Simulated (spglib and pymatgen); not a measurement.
**Nb4GaSe8: one structure**

The cell below is in an arbitrary setting: basis, origin, orientation and order of atoms are not standard.

```xyz
13
Lattice="10.5114 0.0000 0.0000 -5.2557 -10.5114 -5.2557 -5.2557 5.2557 0.0000" Properties=species:S:1:pos:R:3 pbc="T T T"
Ga    -4.0321    -0.9868    -2.2850
Nb     0.1425     0.0943    -1.2039
Nb     2.3047    -2.0679    -1.2039
Nb     0.1425    -2.0679    -3.3661
Nb    -2.9510    -5.1614    -3.3661
Se    -7.8736    -2.4010    -3.6992
Se    -0.1843     2.8610    -0.8771
Se     2.6378     0.4274    -0.8708
Se    -5.4463    -4.8283    -3.6992
Se    -0.1843    -4.8346    -3.6929
Se    -2.6242     0.4211    -0.8771
Se    -2.6242    -2.3947    -3.6929
Se    -5.4463     2.8547    -0.8708
```

**Question.** Find the space group, the conventional cell and the occupied Wyckoff positions.

**Answer.** Cubic, point group -43m, Pearson symbol cF52; the primitive cell holds 13 atoms. Sites, in one of the equivalent choices of origin:

Space group F-43m (No. 216); a = b = c = 10.5114 Å, α = β = γ = 90.00°

```json
[
 {"atom": "Nb", "site": "16e", "symmetry": ".3m", "x": "0.8528", "y": "0.8528", "z": "0.8528"},
 {"atom": "Ga", "site": "4c", "symmetry": "-43m", "x": "0.2500", "y": "0.2500", "z": "0.2500"},
 {"atom": "Se", "site": "16e", "symmetry": ".3m", "x": "0.1161", "y": "0.1161", "z": "0.1161"},
 {"atom": "Se", "site": "16e", "symmetry": ".3m", "x": "0.6155", "y": "0.6155", "z": "0.6155"}
]
```

The structure is the DFT-relaxed one (GGA, GGA+U or r2SCAN) of Materials Project entry mp-15208. By spglib and pymatgen, symprec 0.01 Å.
